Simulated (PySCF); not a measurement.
Gas-phase reaction: SnHCl₃ + 2 H ⇌ SnH₂Cl₂ + HCl

Energies from PySCF, thermal terms from the rigid-rotor harmonic-oscillator model, ideal gas at 1 bar. † marks an energy on the PBE0/def2-TZVP geometry and frequencies; other levels use their own. MP2 freezes the core. Open shells (unrestricted): H (multiplicity 2); the rest are closed-shell singlets. B3LYP is the form with VWN-RPA correlation. Sn: scalar-relativistic def2 core potential, no spin-orbit coupling. SnHCl₃, SnH₂Cl₂: computed as isolated molecules; such fragments, hydroxides, amides, oligomers or adducts are transient or little studied in the gas. MP2 isn't extrapolated to the basis-set limit.

PBE0/def2-QZVP† gives ΔH°(298 K) = -353 kJ.

What do MP2/def2-TZVPP†, B3LYP/def2-TZVP†, PBE/def2-SVP give?

MP2/def2-TZVPP†: -339 kJ; B3LYP/def2-TZVP†: -373 kJ; PBE/def2-SVP: -341 kJ. For scale, ΔH°(298 K) is -353 kJ at this level, -361 kJ at ωB97M-V/def2-TZVP†, and runs from -442 to -267 kJ over the 18 levels computed.
